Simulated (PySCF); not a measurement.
Gas-phase reaction: Al2H6 + 2 C3H6 (propylene) ⇌ 2 Al(CH3)3

Computed with PySCF and rigid-rotor harmonic-oscillator thermochemistry at 1 bar. † marks an energy on the PBE0/def2-TZVP geometry and frequencies. MP2 freezes the core. All species are closed-shell singlets. Al2H6: computed as isolated molecules; such fragments, hydroxides, amides, oligomers or adducts are transient or little studied in the gas. MP2 isn't extrapolated to the basis-set limit.

PBE/def2-TZVP† gives ΔH°(298 K) = -274 kJ.

Question: What do PBE0/def2-QZVP†, LDA/def2-TZVP†, MP2/def2-SVP† give?

Answer: PBE0/def2-QZVP†: -291 kJ; LDA/def2-TZVP†: -299 kJ; MP2/def2-SVP†: -251 kJ. For scale, ΔH°(298 K) is -274 kJ at this level, -285 kJ at ωB97M-V/def2-TZVP†, and runs from -308 to -212 kJ over the 18 levels computed.
